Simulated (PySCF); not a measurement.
Gas-phase reaction: 5 CH3SiH + 2 CH3 → 3 CH3SiH3 + 2 H3SiCCH

Computed with PySCF (xtb for GFN2) and rigid-rotor harmonic-oscillator thermochemistry at 1 bar. † marks an energy on the PBE0/def2-TZVP geometry and frequencies; other levels use their own. Open shells (unrestricted): CH3 (multiplicity 2); the rest are closed-shell singlets. GFN2 has no spin-polarisation term. B3LYP is the form with VWN-RPA correlation. CH3SiH: computed as isolated molecules; such fragments, hydroxides, amides, oligomers or adducts are transient or little studied in the gas. The harmonic model lacks anharmonicity and excited electronic states, which grow with temperature; levels with a mode under 35 cm⁻¹ are left out. Internal rotation in CH3SiH, CH3SiH3 is treated as a harmonic vibration of one conformer, which makes the entropy rough.

| level | ΔE electronic, kJ | ΔH°(298 K), kJ | ΔS°(298 K), J/K | ΔG°(1000 K), kJ |
|---|---|---|---|---|
| B3LYP/def2-TZVP† | -894 | -906 | -393 | -516 |
| GFN2-xTB | -1075 | -1103 | -360 | -758 |
| M06-2X/def2-TZVP† | -905 | -917 | -393 | -527 |
| PBE0/def2-TZVP | -893 | -905 | -393 | -516 |
| r2SCAN/def2-TZVP† | -942 | -954 | -393 | -565 |
| ωB97X-V/def2-TZVP† | -955 | -967 | -393 | -578 |
ΔH° is lowest at GFN2-xTB and highest at PBE0/def2-TZVP. No reference value is set beside these.
